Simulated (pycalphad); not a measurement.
All values are pycalphad results on the COST 507 light-alloy database (1999) (1 atm), not direct measurements. The data set is of 1999 and partly superseded. Phase fractions are per mole of atoms. Diffusion is slow at the low end, where real alloys seldom reach equilibrium.

**Question.** Give the equilibrium state of Al-14.77Cu-0.67Mg (at.%) at 77 °C.

**Answer.** fcc, fraction 0.550, with <0.01 Cu, 0.02 Mg at.%; ALCU_THETA, fraction 0.423, with 33.3 Cu, no Mg at.%; SPHASE, fraction 0.026, with 25.0 Cu, 25.0 Mg at.%.

**Question.** Give the equilibrium state of Al-14.77Cu-0.67Mg (at.%) at 552 °C.

**Answer.** liquid, fraction 0.880, with 16.5 Cu, 0.74 Mg at.%; fcc, fraction 0.120, with 2.3 Cu, 0.19 Mg at.%.

Database names, with the compositions (at.%) that they take in these runs: ALCU_THETA: Al 67 Cu 32; SPHASE: Al 50 Cu 25 Mg 25. An entry "none" or "no" means that the model of the phase leaves that element out.
